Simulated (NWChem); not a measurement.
System: CH5NSZn; SMILES [NH2][Zn][S]C

```xyz
9

Zn     0.0887    -0.6781    -0.0021
N     -0.2084    -2.4694     0.0037
H     -0.6337    -2.8954    -0.8152
H     -0.6316    -2.8893     0.8269
S      0.6341     1.4245     0.0015
C     -1.0100     2.2256     0.0001
H     -1.5874     1.9922    -0.9057
H     -0.8317     3.3101     0.0176
H     -1.6029     1.9661     0.8886
```
Atoms are numbered in this order, from 1.

All runs: NWChem. Geometry: optimised at PBE0/def2-SVP. No frequency run checked for a minimum.

For level PBE/aug-cc-pVDZ:

| Item | Result |
|---|---|
| orbital gap (eV) | 3.92 |

Problem. Estimate the same quantities for level PBE/cc-pVTZ.

Solution. 
* **orbital gap (eV)**: 4.04
